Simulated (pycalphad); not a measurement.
Computed with pycalphad from the COST 507 light-alloy database (1999), at 1 atm. The database dates from 1999; later assessments differ in places, in temperatures and in the compounds included. Amounts are mole fractions of atoms.

Task: Compare equilibrium and Scheil-Gulliver solidification of Al-6.24Sn-0.49Zn (at.%).

Result: Both start at the liquidus, 626 °C. In full equilibrium the last liquid goes at 226 °C (range 400 K), and at 187 °C the alloy holds fcc + bct (Sn). With no diffusion in the solid (Scheil-Gulliver, steps of 2 K) the liquid lasts to an invariant point at 197 °C (range 429 K), where the last 0.02 of it freezes; the solid then holds fcc 0.94, bct (Sn) 0.06, hcp (Zn) under 0.01.

```
last step ahead of the change, T (°C)  liquid left there  liquid composition there (at.%)    solids forming below it
-------------------------------------  -----------------  -------------------------------  -------------------------
626                                                 1.00                  6.2 Sn, 0.49 Zn                        fcc
221                                                 0.06                  94.9 Sn, 3.4 Zn             bct (Sn) + fcc
197                                                 0.02                 85.4 Sn, 13.4 Zn  bct (Sn) + fcc + hcp (Zn)
```
Solids once formed stay as they are in this model, so peritectic reactions do not proceed; the changes are located to one step.
